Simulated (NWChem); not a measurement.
System: C2H3BFNO; SMILES CB(F)OC#N

```xyz
9

C      0.6282     2.1956     0.0003
B     -0.0571     0.8054    -0.0002
F     -1.3648     0.6415    -0.0001
O      0.7210    -0.3509    -0.0005
C      0.2471    -1.5482     0.0000
N     -0.1107    -2.6507     0.0003
H      0.3032     2.7697     0.8834
H      0.2969     2.7742    -0.8775
H      1.7236     2.1334    -0.0035
```
Atoms are numbered in this order, from 1.

All runs: NWChem. The geometry was optimised at PBE0/def2-SVP.

For level PBE/def2-TZVP:

```
Property                     Result
---------------------------  ------
highest occupied level (eV)   -7.79
orbital gap (eV)               6.13
dipole (D)                     4.63
```

Question: Estimate the same quantities for level PBE0/def2-TZVP.

Answer: The highest occupied level (eV) is -9.19. The orbital gap (eV) is 8.58 and the dipole (D) is 4.74.
